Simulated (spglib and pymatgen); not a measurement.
Space group P6₃/mmc (No. 194); a = b = 6.4329 Å, c = 5.0338 Å, α = β = 90.00°, γ = 120.00°

```tsv
atom	site	symmetry	x	y	z
Hf	6h	mm2	0.1664	0.3328	0.2500
Sc	2d	-6m2	0.6667	0.3333	0.2500
```

Question: Decompose the zone-centre vibrations into irreducible representations and say which are IR or Raman active.

Answer: Point group 6/mmm, 8 atoms in the primitive cell, 24 modes. Γ = A1g + A2g + 2B1g + E1g + 3E2g + 2A2u + B1u + B2u + 3E1u + E2u. Acoustic: A2u + E1u. IR active: A2u + 2E1u. Raman active: A1g + E1g + 3E2g. Silent: A2g + 2B1g + B1u + B2u + E2u. (Labels as in phonopy's character tables, standard setting.)

Structure: Materials Project mp-1184681, relaxed with DFT. Analysis: spglib and pymatgen, 0.01 Å.
